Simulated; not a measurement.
# 3-layer 2H-HfCl2 (2H stacking) in a perpendicular field

Wanted: the out-of-plane response of the 3-layer 2H-HfCl2 (2H stacking). A positive field points along +c.

Method: plane-wave DFT, PBE-D3(BJ), built-in PAW.

### Step 1. The starting structure

The cell holds 9 atoms: 6 Cl and 3 Hf. Cell: a = 3.561 Å, b = 3.561 Å, c = 64.425 Å, α = 90.0°, β = 90.0°, γ = 120.0°. Regions: layer 1: 2H-HfCl2, 3 atoms (2 Cl and 1 Hf); layer 2: 2H-HfCl2, 3 atoms (2 Cl and 1 Hf); layer 3: 2H-HfCl2, 3 atoms (2 Cl and 1 Hf). Vacuum lies along c.

As a file:

```cif
data_structure
_symmetry_space_group_name_H-M 'P 1'
_symmetry_Int_Tables_number 1
_cell_length_a 3.5607
_cell_length_b 3.5607
_cell_length_c 64.4254
_cell_angle_alpha 90.000
_cell_angle_beta 90.000
_cell_angle_gamma 120.000
_cell_volume 707.39
loop_
_atom_site_label
_atom_site_type_symbol
_atom_site_fract_x
_atom_site_fract_y
_atom_site_fract_z
_atom_site_occupancy
Cl1 Cl 0.33333 0.66667 0.37020 1
Hf2 Hf 0.00000 0.00000 0.39742 1
Cl3 Cl 0.33333 0.66667 0.42465 1
Cl4 Cl 0.00000 0.00000 0.47277 1
Hf5 Hf 0.33333 0.66667 0.50000 1
Cl6 Cl 0.00000 0.00000 0.52723 1
Cl7 Cl 0.33333 0.66667 0.57535 1
Hf8 Hf 0.00000 0.00000 0.60258 1
Cl9 Cl 0.33333 0.66667 0.62980 1
```

### Step 2. Relaxing the slab

The starting cell is a guess, so the in-plane lattice and the atoms are relaxed first, with the slab cut off from its images along the normal.

Input file input.yaml:

```yaml
crystal:
  lattice:
    - [3.5607, 0.0, 0.0]
    - [-1.78035, 3.0836566553, 0.0]
    - [0.0, 0.0, 64.4253603794]
  atoms:
    - { symbol: Cl, position: [0.3333333333, 0.6666666667, 0.3701958337] }
    - { symbol: Hf, position: [0.0, 0.0, 0.3974246567] }
    - { symbol: Cl, position: [0.3333333333, 0.6666666667, 0.4246534796] }
    - { symbol: Cl, position: [0.0, 0.0, 0.4727711771] }
    - { symbol: Hf, position: [0.3333333333, 0.6666666667, 0.5] }
    - { symbol: Cl, position: [0.0, 0.0, 0.5272288229] }
    - { symbol: Cl, position: [0.3333333333, 0.6666666667, 0.5753465204] }
    - { symbol: Hf, position: [0.0, 0.0, 0.6025753433] }
    - { symbol: Cl, position: [0.3333333333, 0.6666666667, 0.6298041663] }
  periodic: [true, true, false]
kpoints:
  mp_grid: { grid: [12, 12, 1] }
hamiltonian:
  xc: pbe
  dispersion: d3bj
scf:
  occupations: { method: fermi_dirac, width: 0.05 }
  convergence: { dr2_threshold: 1.0e-09 }
relax:
  f_tol: 0.004
  max_steps: 90
  cell: {}
output:
  write_potential: true
  write_density: true
  volumetric_format: npy
```

On the command line:

```console
$ dft run input.yaml --threads 4 --pin off --max-ram 8192MiB --backend cpu --events-out ev --progress --plain --runs-dir out
```

Numbers of over 12 decimals in the logs are rounded to 6 here.

The log of the run:

```text
Warning: relax.cell: scf.convergence.dr2_threshold = 1e-9 eV is looser than the 1.26007202217e-10 eV advised for a relaxation that steers and ends on the stress (1e-10 eV for each atom of the cell: 9, times the square of relax.cell.stress_2d_tol = 0.05 N/m over 26.7 Å (the atoms' height at the walk's start and 5 Å past either face), 1.871e-2 GPa, over a crystal's default 0.05). What an SCF threshold leaves in a stress goes as its square root, and in the free energy as the threshold itself, and one threshold admits the most on a small cell: [figures from the program's tests cut] Set scf.convergence.dr2_threshold to 1.26007202217e-10 eV or tighter. [rest of the remark cut]
Engine: dft, x86_64-unknown-linux-gnu
Pseudopotentials: kind: paw
Pseudopotential: Cl, paw, valence charge 7, recommended cutoff 420 eV (normal), Cl.paw
Pseudopotential: Hf, paw, valence charge 26, recommended cutoff 420 eV (normal), Hf.paw
Functional definition: PBE
  parameter kappa = 0.804
  parameter beta = 0.066725
  exchange = pbe_x(kappa = kappa, mu = beta*pi^2/3)
  correlation = pbe_c(beta = beta)
Crystal: 9 atoms, lattice volume = 707.389 Å³
Basis set: ecut = 420 eV, 13649 PW (Γ), exchange–correlation on 48×48×864 points (8 copies of the dense FFT grid, shifted against one another)
Bands: 72, of which v1, the nominal top of the filled ones, is band 60 counted from 1 (59 counted from 0)
Symmetry: 12 space group operations
Space group: P-6m2 (ITA 187), of the structure as read, at distance tolerance 8.9e-5 Å
k-points: 19 of 144 (time reversal used)
Non-local potential: Cl, projectors of the file, l = 0: 2, l = 1: 2, l = 2: 2
Non-local potential: Hf, projectors of the file, l = 0: 3, l = 1: 2, l = 2: 2, l = 3: 3
PAW form: soft (Blöchl's): semilocal exchange-correlation on the pseudo side does not see the compensation charge
PAW one-centre angular grid: Cl, 110 points (default); XC on 64 Gauss nodes
PAW one-centre angular grid: Hf, 590 points (default); XC on 64 Gauss nodes
Initial density: superposition of atomic densities (neutral atoms: chi_scale 0, normalization atom), corrected by the library's trained network
Initial wavefunctions: pseudopotential atomic-orbital guess
Functional: x = pbe(κ = 0.804, μ = 0.219515), c = pbe(β = 0.066725)
SCF iter   1: F=—  HF=-53655.773400 eV  |F-HF|=—  |Δ(HF+E_count)|=         —  Δρ=2.38e-3  dr2=5.30e-2  ethr=1.77e-3  ⟨swp⟩=12.4  Hψ=7492  notcnv=0
preconditioner: auto → Resta (q_TF=auto, 2.030 Å⁻¹)  ε∞=2.2  [insulator: Δε(μ)=1.018 eV  Ē_g=12.407 eV  σ=0.050 eV  W_gap=1.00  n_scr=40 (ndim 8)  ℏωp=13.7 eV  f_vac=0.696  D(μ)=0.00/eV (n_scr^D=0)  ε∞_Penn≈2.2  vacuum switching on, ρ_ref=1.1e-2 e/Å³]
SCF iter   2: F=—  HF=-53655.774090 eV  |F-HF|=—  |Δ(HF+E_count)|=   6.90e-4  Δρ=1.15e-3  dr2=1.08e-2  ethr=4.42e-5  ⟨swp⟩=3.1  Hψ=3814  notcnv=0  defer=65
SCF iter   3: F=—  HF=-53655.776403 eV  |F-HF|=—  |Δ(HF+E_count)|=   2.31e-3  Δρ=4.66e-4  dr2=3.94e-3  ethr=8.99e-6  ⟨swp⟩=3.5  Hψ=2955  notcnv=0  defer=67
SCF iter   4: F=—  HF=-53655.776037 eV  |F-HF|=—  |Δ(HF+E_count)|=   3.66e-4  Δρ=1.61e-4  dr2=2.23e-4  ethr=3.28e-6  ⟨swp⟩=3.3  Hψ=2609  notcnv=0  defer=67
SCF iter   5: F=—  HF=-53655.776096 eV  |F-HF|=—  |Δ(HF+E_count)|=   5.86e-5  Δρ=5.83e-5  dr2=4.64e-5  ethr=1.86e-7  ⟨swp⟩=3.5  Hψ=2939  notcnv=0  defer=65
SCF iter   6: F=—  HF=-53655.776059 eV  |F-HF|=—  |Δ(HF+E_count)|=   3.67e-5  Δρ=1.69e-5  dr2=4.79e-6  ethr=3.87e-8  ⟨swp⟩=2.9  Hψ=2613  notcnv=0  defer=65
SCF iter   7: F=—  HF=-53655.776389 eV  |F-HF|=—  |Δ(HF+E_count)|=   3.29e-4  Δρ=8.01e-6  dr2=2.89e-7  ethr=3.99e-9  ⟨swp⟩=2.9  Hψ=3083  notcnv=0  defer=65
SCF iter   8: F=—  HF=-53655.776389 eV  |F-HF|=—  |Δ(HF+E_count)|=   7.72e-7  Δρ=2.22e-6  dr2=3.57e-8  ethr=2.41e-10  ⟨swp⟩=3.4  Hψ=3031  notcnv=0  defer=65
SCF iter   9: F=—  HF=-53655.776390 eV  |F-HF|=—  |Δ(HF+E_count)|=   9.20e-8  Δρ=5.21e-7  dr2=1.80e-9  ethr=2.98e-11  ⟨swp⟩=2.9  Hψ=2929  notcnv=0  defer=65
SCF iter  10: F=-53655.776390 eV  HF=-53655.776390 eV  |F-HF|=7.79e-10  |Δ(HF+E_count)|=   1.86e-9  Δρ=1.88e-7  dr2=1.95e-10  ethr=1.00e-12  ⟨swp⟩=11.7  Hψ=11196  notcnv=0
SCF 1 converged in 10 iterations: F = -53655.776390 eV  dr2 = 1.95e-10
  greatest PAW one-centre occupation: 0.998 electrons in one spin orbital (limit 2), on the Hf atom at site 1 (counted from 0), in its partial waves of l = 3
relax step   1: F+E_penalty+E_count = -53655.77638951 eV  Δ(F+E_penalty+E_count) = +0.000e0 eV  max|allowed force component| = 8.119e-1 eV/Å  Δτ_max = 0.0000 Å  P = -23.037 N/m  Ω = 707.389 Å³  fix = [c, alpha, beta]  reactions: c -0.000 N/m  (10 SCF iters, accepted)
Crystal: 9 atoms, lattice volume = 640.144 Å³
Basis set: ecut = 420 eV, 12587 PW (Γ), exchange–correlation on 48×48×864 points (8 copies of the dense FFT grid, shifted against one another)
Initial density: handed on by an earlier stage of this run
Initial wavefunctions: those handed on with the density
iter 1 solved again at ethr=7.23e-4 eV; its pass at ethr=3.10e-3 eV (dr2=8.68e-1 eV) is discarded
SCF iter   1: F=—  HF=-53657.098009 eV  |F-HF|=—  |Δ(HF+E_count)|=         —  Δρ=5.66e-3  dr2=8.67e-1  ethr=7.23e-4  ⟨swp⟩=1.9  Hψ=8877  notcnv=0
preconditioner: auto → Resta (q_TF=auto, 2.064 Å⁻¹)  ε∞=2.3  [insulator: Δε(μ)=1.216 eV  Ē_g=12.830 eV  σ=0.050 eV  W_gap=1.00  n_scr=42 (ndim 8)  ℏωp=14.4 eV  f_vac=0.696  D(μ)=0.00/eV (n_scr^D=0)  ε∞_Penn≈2.3  vacuum switching on, ρ_ref=1.2e-2 e/Å³]
SCF iter   2: F=—  HF=-53656.911858 eV  |F-HF|=—  |Δ(HF+E_count)|=   1.86e-1  Δρ=2.18e-3  dr2=3.48e-2  ethr=7.23e-4  ⟨swp⟩=4.2  Hψ=2712  notcnv=0
SCF iter   3: F=—  HF=-53656.903235 eV  |F-HF|=—  |Δ(HF+E_count)|=   8.62e-3  Δρ=9.40e-4  dr2=5.73e-3  ethr=2.90e-5  ⟨swp⟩=3.5  Hψ=3510  notcnv=0  defer=56
SCF iter   4: F=—  HF=-53656.902725 eV  |F-HF|=—  |Δ(HF+E_count)|=   5.10e-4  Δρ=2.34e-4  dr2=3.88e-4  ethr=4.77e-6  ⟨swp⟩=2.7  Hψ=2468  notcnv=0  defer=56
SCF iter   5: F=—  HF=-53656.902775 eV  |F-HF|=—  |Δ(HF+E_count)|=   5.01e-5  Δρ=1.05e-4  dr2=5.33e-5  ethr=3.23e-7  ⟨swp⟩=2.9  Hψ=3066  notcnv=0  defer=56
SCF iter   6: F=—  HF=-53656.902794 eV  |F-HF|=—  |Δ(HF+E_count)|=   1.93e-5  Δρ=2.87e-5  dr2=8.23e-6  ethr=4.44e-8  ⟨swp⟩=3.1  Hψ=3056  notcnv=0  defer=56
SCF iter   7: F=—  HF=-53656.903128 eV  |F-HF|=—  |Δ(HF+E_count)|=   3.34e-4  Δρ=1.16e-5  dr2=2.04e-6  ethr=6.86e-9  ⟨swp⟩=3.3  Hψ=3021  notcnv=0  defer=56
SCF iter   8: F=—  HF=-53656.903128 eV  |F-HF|=—  |Δ(HF+E_count)|=   2.24e-7  Δρ=3.72e-6  dr2=8.81e-8  ethr=1.70e-9  ⟨swp⟩=2.9  Hψ=2795  notcnv=0  defer=56
[...]
SCF 3 converged in 10 iterations: F = -53656.960175 eV  dr2 = 6.82e-10
relax step   3: F+E_penalty+E_count = -53656.96017537 eV  Δ(F+E_penalty+E_count) = -5.705e-2 eV  max|allowed force component| = 3.130e-1 eV/Å  Δτ_max = 0.1934 Å  P = +4.089 N/m  Ω = 594.503 Å³  energy of the carried Pulay correction = +2.875e-3 eV  fix = [c, alpha, beta]  reactions: c +0.000 N/m  (10 SCF iters, accepted)
[...]
relax step   4: F+E_penalty+E_count = -53657.03638286 eV  Δ(F+E_penalty+E_count) = -7.621e-2 eV  max|allowed force component| = 9.449e-3 eV/Å  Δτ_max = 0.0871 Å  P = -0.498 N/m  Ω = 615.144 Å³  energy of the carried Pulay correction = +2.313e-3 eV  fix = [c, alpha, beta]  reactions: c -0.000 N/m  (10 SCF iters, accepted)
[...]
relax step   5: F+E_penalty+E_count = -53657.03725731 eV  Δ(F+E_penalty+E_count) = -8.744e-4 eV  max|allowed force component| = 1.417e-2 eV/Å  Δτ_max = 0.0191 Å  P = +0.106 N/m  Ω = 613.300 Å³  energy of the carried Pulay correction = +2.362e-3 eV  fix = [c, alpha, beta]  reactions: c +0.000 N/m  (8 SCF iters, accepted)
[...]
relax step   6: F+E_penalty+E_count = -53657.03745847 eV  Δ(F+E_penalty+E_count) = -2.012e-4 eV  max|allowed force component| = 6.500e-3 eV/Å  Δτ_max = 0.0249 Å  P = -0.016 N/m  Ω = 613.541 Å³  energy of the carried Pulay correction = +2.356e-3 eV  fix = [c, alpha, beta]  reactions: c -0.000 N/m  (8 SCF iters, accepted)
[...]
relax step   7: F+E_penalty+E_count = -53657.03746607 eV  Δ(F+E_penalty+E_count) = -7.598e-6 eV  max|allowed force component| = 4.324e-4 eV/Å  Δτ_max = 0.0024 Å  P = +0.001 N/m  Ω = 613.564 Å³  energy of the carried Pulay correction = +2.355e-3 eV  fix = [c, alpha, beta]  reactions: c +0.000 N/m  (6 SCF iters, accepted)
Initial wavefunctions: pseudopotential atomic-orbital guess (no wavefunctions were taken with the density)
iter 1 solved again at ethr=1.31e-7 eV; its pass at ethr=3.10e-3 eV (dr2=1.57e-4 eV) is discarded
SCF iter   1: F=—  HF=-53657.035165 eV  |F-HF|=—  |Δ(HF+E_count)|=         —  Δρ=4.48e-5  dr2=1.45e-6  ethr=1.31e-7  ⟨swp⟩=7.2  Hψ=14693  notcnv=0
preconditioner: auto → Resta (q_TF=auto, 2.079 Å⁻¹)  ε∞=2.3  [insulator: Δε(μ)=0.853 eV  Ē_g=12.850 eV  σ=0.050 eV  W_gap=1.00  n_scr=42 (ndim 8)  ℏωp=14.7 eV  f_vac=0.696  D(μ)=0.00/eV (n_scr^D=0)  ε∞_Penn≈2.3  vacuum switching on, ρ_ref=1.2e-2 e/Å³]
SCF iter   2: F=—  HF=-53657.035179 eV  |F-HF|=—  |Δ(HF+E_count)|=   1.35e-5  Δρ=3.66e-5  dr2=4.53e-6  ethr=1.21e-9  ⟨swp⟩=4.2  Hψ=4217  notcnv=0
SCF iter   3: F=—  HF=-53657.035178 eV  |F-HF|=—  |Δ(HF+E_count)|=   8.22e-7  Δρ=1.62e-5  dr2=4.58e-7  ethr=1.21e-9  ⟨swp⟩=2.8  Hψ=2781  notcnv=0
SCF iter   4: F=—  HF=-53657.035178 eV  |F-HF|=—  |Δ(HF+E_count)|=   3.04e-7  Δρ=6.15e-6  dr2=1.32e-7  ethr=3.82e-10  ⟨swp⟩=3.1  Hψ=2966  notcnv=0
SCF iter   5: F=—  HF=-53657.035178 eV  |F-HF|=—  |Δ(HF+E_count)|=   3.66e-8  Δρ=1.64e-6  dr2=3.67e-9  ethr=1.10e-10  ⟨swp⟩=3.2  Hψ=2901  notcnv=0
SCF iter   6: F=-53657.035178 eV  HF=-53657.035178 eV  |F-HF|=2.11e-9  |Δ(HF+E_count)|=   6.97e-9  Δρ=3.61e-7  dr2=3.88e-10  ethr=1.00e-12  ⟨swp⟩=17.7  Hψ=13479  notcnv=0
SCF 8 converged in 6 iterations: F = -53657.035178 eV  dr2 = 3.88e-10
relax step   8: F+E_penalty+E_count = -53657.03517818 eV  Δ(F+E_penalty+E_count) = +2.288e-3 eV  max|allowed force component| = 7.060e-4 eV/Å  Δτ_max = 0.0000 Å  P = -0.000 N/m  Ω = 613.564 Å³  fix = [c, alpha, beta]  reactions: c -0.000 N/m  stress off target by 3.81e-4 N/m on what of the cell is left free  SCF on the basis re-selected at this cell (its energy is not comparable with the rows above)  (6 SCF iters)
basis re-selected at this cell: Δ(F+E_penalty+E_count) = +2.288e-3 eV, ΔP = -0.002 N/m vs the last step (what re-selecting the basis moved, of the pressure what is left beyond the Pulay correction that the steps carried, after the strain that the cell walked since its last selection, with what the two solves' SCF thresholds leave and, on support functions, any second-order correction that the steps lacked; it is no m [...]
WARN: The output density's exchange-correlation potential varies sharply where the density is thin. Do not read a vacuum level from v_tot or v_xc, or from such a field of the output density. On a cell that repeats whose density bears no net charge and no dipole along the vacuum's axis use v_es (v_loc + v_h of the components); under efield.dipole_correction with no amplitude use v_es + v_field, which holds any externa [...]
SCF converged after 6 iterations
Free energy (F): -53657.035178 eV
Harris-Foulkes:  -53657.035178 eV  (|F-HF|=2.11e-9)
Internal energy: -53657.035156 eV  (E = F + TS)
E sigma→0 (E₀):  -53657.035167 eV
Entropy (-TS):   -0.000022 eV (-0.002 meV/atom)
Fermi energy:    -3.286604 eV
--- Per-component energies (eV) ---
  E_band       = -2360.535023
  E_kinetic    = 2242.959337
  E_local      = -1369910.517363  (includes V_loc(G=0)·N_el)
  E_nonlocal   = -3563.352191
  E_hartree    = 683051.984454
  E_xc         = -1543.909766
  E_vxc        = -1533.280638  (∫ρ·V_xc dr)
  E_paw        = -24733.802071  (= ΣΔE_a)
  E_vpaw       = 4299.677210  (= ΣTr[D̂ρ^β])
  E_aug_tail   = 0.000529  (compensation charges beyond the density's cutoff)
  E_ewald      = 660802.056604
  E_disp       = -2.454689  (pairwise vdW)
  E_smearing   = -0.000022  (= −TS)
  E_closure    = 0.000000  (closes the sum)
  Σ components = -53657.035178   (vs F -53657.035178, Δ=0.00e0)
--- Forces (eV/Å), atoms counted from 1 ---
  atom   1  Cl    -0.00000000    -0.00000000    -0.00070603
  atom   2  Hf     0.00000000    -0.00000000     0.00022485
  atom   3  Cl     0.00000000    -0.00000000     0.00051016
  atom   4  Cl     0.00000000     0.00000000     0.00001327
  atom   5  Hf     0.00000000    -0.00000000     0.00000000
  atom   6  Cl     0.00000000     0.00000000    -0.00001327
  atom   7  Cl     0.00000000    -0.00000000    -0.00051016
  atom   8  Hf    -0.00000000    -0.00000000    -0.00022485
  atom   9  Cl     0.00000000    -0.00000000     0.00070603
  max |Σ_I F_I| component: 3.93e-17 eV/Å
--- 2D stress c σ (N/m, compression-positive) ---
       -0.000381       0.000000       0.000000
        0.000000      -0.000381       0.000000
        0.000000       0.000000       0.000000
  P = ½ c Tr σ = -0.0004 N/m
--- Band table (eV; the first three rows and the last of 19) ---
  k-point 0: bands = [... 56 lower, -8.0875, -4.7683, -4.5616, -4.3339, -2.3686, -2.3686, -2.3425, -2.3425, ... 8 higher]
  k-point 1: bands = [... 56 lower, -8.1750, -4.7055, -4.5430, -4.3672, -2.4909, -2.4816, -2.4556, -2.2647, ... 8 higher]
  k-point 2: bands = [... 56 lower, -8.3500, -4.6159, -4.5662, -4.5171, -2.7346, -2.6244, -2.4636, -1.9328, ... 8 higher]
  k-point 18: bands = [... 56 lower, -9.2813, -3.7407, -3.7082, -3.6743, -1.5858, -1.3324, -1.0497, -1.0479, ... 8 higher]
  the weakly bound empty levels are not read free of the cell's end (no_gap_told)
--- Relaxed structure (7 steps of the walk, 7 accepted, 1 SCFs on fresh bases) ---
  F+E_penalty+E_count = -53657.03517818 eV   max|allowed force component| = 7.060e-4 eV/Å   (the final SCF, on the basis selected at the relaxed cell)
  cell:  # Å, volume = 613.5639 Å³
    - [3.316165, 0.0, 0.0]
    - [-1.658083, 2.871883, 0.0]
    - [0.0, 0.0, 64.4253603794]
  atoms:
    - { symbol: Cl, position: [0.333333, 0.666667, 0.371839] }
    - { symbol: Hf, position: [0, -2.1701890401338485e-17, 0.398781] }
    - { symbol: Cl, position: [0.333333, 0.666667, 0.425651] }
    - { symbol: Cl, position: [0, -2.1701890401338497e-17, 0.473152] }
    - { symbol: Hf, position: [0.333333, 0.666667, 0.500000] }
    - { symbol: Cl, position: [0, -2.1701890401338503e-17, 0.526848] }
    - { symbol: Cl, position: [0.333333, 0.666667, 0.574349] }
    - { symbol: Hf, position: [0, -2.1701890401338485e-17, 0.601219] }
    - { symbol: Cl, position: [0.333333, 0.666667, 0.628161] }
```

Run time: 6.5 min. Hardware: 4 threads of Intel Xeon at 2.50GHz (Skylake/Cascade Lake), shared host; peak memory 1.8 GiB; 25 min of CPU time.

Step by step:

| step | energy less that of the first step (eV) | largest force component (eV/Å) | volume (Å³) |
| --- | --- | --- | --- |
| 1 | 0.0000 | 0.8119 | 707.39 |
| 2 | -1.1267 | 0.3689 | 640.14 |
| 3 | -1.1838 | 0.3130 | 594.50 |
| 4 | -1.2600 | 0.0094 | 615.14 |
| 5 | -1.2609 | 0.0142 | 613.30 |
| 6 | -1.2611 | 0.0065 | 613.54 |
| 7 | -1.2611 | 0.0004 | 613.56 |
| 8* | -1.2588 | 0.0007 | 613.56 |

Relaxation steps marked * repeat the geometry before them on a plane-wave basis chosen anew for their cell, so energy and pressure can jump there.

Forces are held to the 12 operations that the run works with; a distortion that breaks them can't arise in this run.

| cell as run | before | after | change |
| --- | --- | --- | --- |
| a (Å) | 3.561 | 3.316 | -6.9 % |
| b (Å) | 3.561 | 3.316 | -6.9 % |

The atoms that moved most (Å, along periodic axes as changes of fractional coordinates times the final cell, across vacuum about the mean position):

| atom | dx | dy | dz | length |
| --- | --- | --- | --- | --- |
| Cl1 | 0.000 | 0.000 | 0.106 | 0.106 |
| Cl9 | 0.000 | 0.000 | -0.106 | 0.106 |
| Hf2 | 0.000 | 0.000 | 0.087 | 0.087 |
| Hf8 | 0.000 | 0.000 | -0.087 | 0.087 |
| Cl3 | 0.000 | 0.000 | 0.064 | 0.064 |
| Cl7 | 0.000 | 0.000 | -0.064 | 0.064 |
| Cl4 | 0.000 | 0.000 | 0.025 | 0.025 |
| Cl6 | 0.000 | 0.000 | -0.025 | 0.025 |

The lattice constant a goes from 3.561 to 3.316 Å.

(Continued in part 2 of 3.)

[Logs are printed without paths, hosts, clocks, repeated set-up lines and the standing remarks that a program may print on its own settings, such as how far it seeks lower states.]

[Hosts, paths, dates, database ids (printed as entryN), source tags and the programs' standing remarks are cut or masked in the printed files.]

[Maps of the electrostatic potential energy from the program leave out the sawtooth potential of an applied field or a dipole correction, so their vacuum need not be flat; planar profiles and work functions include it.]
